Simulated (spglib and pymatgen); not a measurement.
Zr9BW4 in P6₃/mmc

Space group P6₃/mmc (No. 194); a = b = c = 8.663 Å, α = β = 90.00°, γ = 120.00°

```tsv
atom	site	symmetry	x	y	z
Zr	12k	.m.	0.2029	0.4058	0.0550
Zr	6h	mm2	0.5378	0.0757	0.2500
B	2c	-6m2	0.3333	0.6667	0.2500
W	6h	mm2	0.2188	0.1094	0.2500
W	2a	-3m.	0.0000	0.0000	0.0000
```

The cell is strained by -3 % along [110]; perpendicular directions and fractional coordinates are kept.

Problem. Which space group has the crystal after this change?

Solution. Orthorhombic, point group mmm (order 8, from 24), Pearson symbol oS56. Sites in one of the equivalent settings:

Space group Cmcm (No. 63); a = 8.4029 Å, b = 15.0043 Å, c = 8.6634 Å, α = β = γ = 90.00°

```json
[
 {"atom": "Zr", "site": "8f", "symmetry": "m..", "x": "0.0000", "y": "0.2029", "z": "0.0550"},
 {"atom": "Zr", "site": "16h", "symmetry": "1", "x": "0.1956", "y": "0.3985", "z": "0.0550"},
 {"atom": "Zr", "site": "4c", "symmetry": "m2m", "x": "0.0000", "y": "0.5378", "z": "0.2500"},
 {"atom": "Zr", "site": "8g", "symmetry": "..m", "x": "0.3068", "y": "0.2311", "z": "0.2500"},
 {"atom": "B", "site": "4c", "symmetry": "m2m", "x": "0.0000", "y": "0.3333", "z": "0.2500"},
 {"atom": "W", "site": "4c", "symmetry": "m2m", "x": "0.0000", "y": "0.1094", "z": "0.7500"},
 {"atom": "W", "site": "8g", "symmetry": "..m", "x": "0.1641", "y": "0.0547", "z": "0.2500"},
 {"atom": "W", "site": "4a", "symmetry": "2/m..", "x": "0.0000", "y": "0.0000", "z": "0.0000"}
]
```

Coordinates from mp-1192767 of the Materials Project (computed, not measured). By spglib and pymatgen, symprec 0.01 Å.
